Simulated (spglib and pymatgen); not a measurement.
```cif
data_Al9B12Nd3O36
_chemical_formula_sum 'Nd3 Al9 B12 O36'
_space_group_name_H-M_alt 'R32 :H'
_space_group_IT_number 155
_space_group_name_Hall 'R 3 2"'
_cell_length_a 9.41214
_cell_length_b 9.41214
_cell_length_c 7.39100
_cell_angle_alpha 90.000
_cell_angle_beta 90.000
_cell_angle_gamma 120.000
loop_
_atom_site_label
_atom_site_type_symbol
_atom_site_symmetry_multiplicity
_atom_site_Wyckoff_symbol
_atom_site_fract_x
_atom_site_fract_y
_atom_site_fract_z
_atom_site_occupancy
Nd1 Nd 3 a 0.00000 0.00000 0.00000 1
Al1 Al 9 d 0.00000 0.44436 0.00000 1
B1 B 9 e 0.44181 0.44181 0.50000 1
B2 B 3 b 0.00000 0.00000 0.50000 1
O1 O 18 f 0.18648 0.21961 0.19256 1
O2 O 9 e 0.85144 0.85144 0.50000 1
O3 O 9 e 0.59046 0.59046 0.50000 1
```

Problem. Compute the powder pattern for Mo Kα radiation (λ = 0.71073 Å).

Solution. Simulated powder pattern, Mo Kα, λ = 0.71073 Å (kinematic, ideal powder, no thermal factors, no anomalous dispersion; the 30 strongest lines at most, above 1 %, up to 2θ = 45°):

```tsv
2θ (°)	d (Å)	I/Imax (%)	hkl
7.44	5.475	69	(1 0 -1 1)
8.66	4.706	43	(1 1 -2 0)
11.43	3.569	60	(0 2 -2 1)
12.12	3.366	25	(0 1 -1 2)
14.36	2.844	41	(2 1 -3 1)
14.92	2.738	100	(2 0 -2 2)
15.03	2.717	23	(3 0 -3 0)
17.27	2.366	43	(1 2 -3 2)
17.37	2.353	23	(2 2 -4 0)
18.74	2.183	25	(1 1 -2 3)
18.92	2.162	38	(1 3 -4 1)
20.84	1.964	17	(4 0 -4 1)
21.24	1.928	24	(3 1 -4 2)
22.46	1.825	19	(3 0 -3 3)+(0 3 -3 3)
22.61	1.813	18	(3 2 -5 1)
22.75	1.802	9.4	(1 0 -1 4)
22.97	1.784	10	(0 4 -4 2)
23.05	1.779	20	(4 1 -5 0)
24.11	1.702	31	(2 2 -4 3)
24.38	1.683	20	(0 2 -2 4)
24.59	1.669	18	(2 3 -5 2)
25.92	1.585	9.4	(2 1 -3 4)
27.26	1.508	10	(2 4 -6 1)
27.57	1.492	9.6	(5 0 -5 2)
28.53	1.442	13	(4 1 -5 3)+(1 4 -5 3)
28.65	1.436	10.0	(5 1 -6 1)
28.95	1.422	11	(4 2 -6 2)
31.60	1.305	16	(5 2 -7 0)
35.89	1.153	9.1	(2 5 -7 3)+(5 2 -7 3)
37.32	1.111	14	(0 7 -7 2)+(5 3 -8 2)
```

Structure: Materials Project mp-7337, relaxed with DFT. Analysis: spglib and pymatgen, 0.01 Å.
